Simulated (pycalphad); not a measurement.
CALPHAD calculation (pycalphad, COST 507 light-alloy database (1999)), 1 atm. These are 1990s assessments: newer ones move some temperatures and phases.

# Sn-5.37Al (at.%): equilibrium cooling sequence

```tsv
T (°C)	phases above	phases below
317.5	liquid	fcc + liquid
229.2	fcc + liquid	bct (Sn) + fcc
```

Changes were sought between steps of 10 K, so a narrower field can be missed.
